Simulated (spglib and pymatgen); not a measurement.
## DyH$_{3}$O$_{3}$: a form to analyse

Space group P6₃/m (No. 176); a = 6.2510 Å, b = 6.2510 Å, c = 3.5207 Å, α = 90.00°, β = 90.00°, γ = 120.00°

| atom | site | symmetry | x | y | z |
|---|---|---|---|---|---|
| Dy | 2c | -6.. | 0.3333 | 0.6667 | 0.2500 |
| H | 6h | m.. | 0.2766 | 0.1359 | 0.2500 |
| O | 6h | m.. | 0.3949 | 0.3106 | 0.2500 |

Problem. Compute the powder pattern for Mo Kα radiation (λ = 0.71073 Å).

Solution. Simulated powder pattern, Mo Kα, λ = 0.71073 Å (kinematic, ideal powder, no thermal factors, no anomalous dispersion; the 30 strongest lines at most, above 1 %, up to 2θ = 45°):

```csv
2θ (°),d (Å),I/Imax (%),hkl
7.53,5.414,92,(1 0 -1 0)
13.06,3.126,73,(1 1 -2 0)
13.83,2.951,100,(1 0 -1 1)
15.09,2.707,18,(2 0 -2 0)
17.49,2.337,4.0,(1 1 -2 1)
19.06,2.146,74,(2 0 -2 1)
20.00,2.046,15,(2 1 -3 0)+(1 2 -3 0)
22.72,1.805,28,(3 0 -3 0)
23.18,1.769,72,(2 1 -3 1)+(1 2 -3 1)
23.29,1.760,12,(0002)
24.51,1.674,9.9,(1 0 -1 2)
26.29,1.563,13,(2 2 -4 0)
26.79,1.534,23,(1 1 -2 2)
27.38,1.501,7.4,(3 1 -4 0)+(1 3 -4 0)
27.87,1.476,6.5,(2 0 -2 2)
29.82,1.381,26,(1 3 -4 1)+(3 1 -4 1)
30.89,1.334,8.3,(2 1 -3 2)+(1 2 -3 2)
32.68,1.263,7.6,(4 0 -4 1)
32.76,1.260,18,(3 0 -3 2)
35.01,1.181,13,(4 1 -5 0)+(1 4 -5 0)
35.33,1.171,22,(2 3 -5 1)+(3 2 -5 1)
35.40,1.169,11,(2 2 -4 2)
36.10,1.147,7.3,(1 0 -1 3)
36.25,1.142,6.0,(3 1 -4 2)+(1 3 -4 2)
38.54,1.077,8.1,(2 0 -2 3)
40.17,1.035,6.0,(5 0 -5 1)
40.86,1.018,12,(2 1 -3 3)+(1 2 -3 3)
42.41,0.982,10,(2 4 -6 1)+(4 2 -6 1)
42.48,0.981,14,(4 1 -5 2)+(1 4 -5 2)
44.56,0.937,9.3,(5 1 -6 1)+(1 5 -6 1)
```

Structure: Materials Project mp-24074, relaxed with DFT. Analysis: spglib and pymatgen, 0.01 Å.
